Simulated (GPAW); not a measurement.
Worked example: self-consistent single point of BeO (P3m1, 4 atoms in the cell) in GPAW.

Computed with PBE, GPAW PAW datasets PBE (gpaw-data 1.0.1) (plane waves; GPAW 25.7.0).

The change in words: 1 x 1 x 1 supercell, one O atom moved by 0.02 angstrom along z. Reference geometry:
```yaml
crystal:
  lattice:
    - [1.34595, -2.33125, 0.00000]
    - [1.34595, 2.33125, 0.00000]
    - [0.00000, 0.00000, 4.36686]
  atoms:
    - { symbol: Be, position: [0.66667, 0.33333, 0.50000] }
    - { symbol: Be, position: [0.33333, 0.66667, 0.00000] }
    - { symbol: O, position: [0.66667, 0.33333, 0.87800] }
    - { symbol: O, position: [0.33333, 0.66667, 0.37800] }
```

Reference input (self-consistent single point, DFT PBE, plane waves, GPAW PAW datasets PBE (gpaw-data 1.0.1)): mode = pw; ecut = 950 eV; xc = PBE; kpts = 6 6 3; mesh shift (steps) = 0 0 0; occupations.name = fermi-dirac; occupations.width = 0.05 eV; nbands = -8; convergence.density = 1e-05 e/electron; convergence.energy = 1e-05 eV/electron; convergence.bands = -6; symmetry.symmorphic = false. This run's input differs from it in these lines:

```diff
@@ -11,3 +11,3 @@
                                 [0.666667, 0.333333, 0.878000],
-                                [0.333333, 0.666667, 0.378000]],
+                                [0.333333, 0.666667, 0.382580]],
               pbc=True)
```

The program printed (abridged):

```
     iter     time        total  log10-change:
                         energy   eigst   dens
iter:   1 --:--:--   -30.542266   +0.59
iter:   2 --:--:--   -30.050642   -1.12  -0.80
iter:   3 --:--:--   -28.591219   -0.99  -0.84
iter:   4 --:--:--   -28.576176   -2.07  -1.18
iter:   5 --:--:--   -28.599789   -2.67  -1.38
iter:   6 --:--:--   -28.600918   -3.14  -2.36
iter:   7 --:--:--   -28.598236   -3.75  -2.21
iter:   8 --:--:--   -28.598288   -4.90  -3.10
iter:   9 --:--:--   -28.598260c  -5.29  -3.34
iter:  10 --:--:--   -28.598258c  -6.28  -3.53
iter:  11 --:--:--   -28.598258c  -7.60c -3.93
iter:  12 --:--:--   -28.598258c  -8.32c -4.00
iter:  13 --:--:--   -28.598259c  -7.26  -4.02
iter:  14 --:--:--   -28.598259c  -8.40c -4.45
iter:  15 --:--:--   -28.598259c  -8.00c -4.53
iter:  16 --:--:--   -28.598259c  -9.87c -5.08c
Converged after 16 iterations.

Dipole moment: (-0.000000, 0.002472, 1.790582) |e|*Ang

Energy contributions relative to reference atoms: (reference = -4878.074549)

Kinetic:        +33.792131
Potential:      -32.077516
External:        +0.000000
XC:             -30.688048
Entropy (-ST):   -0.000000
Local:           +0.375173
SIC:             +0.000000
--------------------------
Free energy:    -28.598259
Extrapolated:   -28.598259

Showing only first 2 kpts
 Kpt  Band  Eigenvalues  Occupancy
  0     6      4.70478    2.00000
  0     7      4.81385    2.00000
  0     8     12.44969    0.00000
  0     9     16.46883    0.00000

  1     6      4.44747    2.00000
  1     7      4.44750    2.00000
  1     8     13.70551    0.00000
  1     9     15.62169    0.00000

Fermi level: 6.78734

Gap: 7.636 eV
Transition (v -> c):
   [... lines left out ...]
Energy (eV): -28.598259

Forces in eV/Ang:
  0 Be    0.00000    0.00000    0.13249
  1 Be    0.00000    0.00000    0.09263
  2 O     0.00000    0.00000    0.19856
  3 O    -0.00000   -0.00000   -0.42118

Stress tensor:
    -0.058764     0.000000     0.000000
     0.000000    -0.058764     0.000000
     0.000000     0.000000    -0.054761
Stress (GPa, Voigt): [-9.4151 -9.4151 -8.7737  0.      0.      0.    ]
```

The run converged in 16 iterations. GPAW prints stress with tension positive. Against the reference run the free energy goes up by 1.1 meV/atom, the largest force goes from 0.011 to 0.421 eV/Å and the gap on the mesh goes from 7.681 to 7.636 eV.

At such cutoffs GPAW's stress carries a finite-basis (Pulay) error, which enters relaxed cells too; its log prints stress with tension positive.

The starting cell has typed, rounded lattice constants, without a prior relaxation at this level. Its lattice was rescaled by up to half a per cent. For this run, on top of that: 1 x 1 x 1 supercell, one O atom moved by 0.02 angstrom along z.
